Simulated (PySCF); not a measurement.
Gas-phase reaction: 2 InH₃ + 6 H + 3 C₂H₂ (acetylene) → 2 In(CH₃)₃

Energies from PySCF, thermal terms from the rigid-rotor harmonic-oscillator model, ideal gas at 1 bar. † marks an energy on the PBE0/def2-TZVP geometry and frequencies; other levels use their own. MP2 freezes the core. Open shells (unrestricted): H (multiplicity 2); the rest are closed-shell singlets. In: scalar-relativistic def2 core potential, no spin-orbit coupling. InH₃: computed as isolated molecules; such fragments, hydroxides, amides, oligomers or adducts are transient or little studied in the gas. MP2 isn't extrapolated to the basis-set limit.

r2SCAN/def2-TZVP† gives ΔH°(298 K) = -2268 kJ.

Problem. What do MP2/def2-SVP†, BLYP/def2-TZVP†, PBE/def2-SVP give?

Solution. MP2/def2-SVP†: -2106 kJ; BLYP/def2-TZVP†: -2114 kJ; PBE/def2-SVP: -2224 kJ. For scale, ΔH°(298 K) is -2268 kJ at this level, -2241 kJ at ωB97M-V/def2-TZVP†, and runs from -2495 to -1799 kJ over the 15 levels computed.
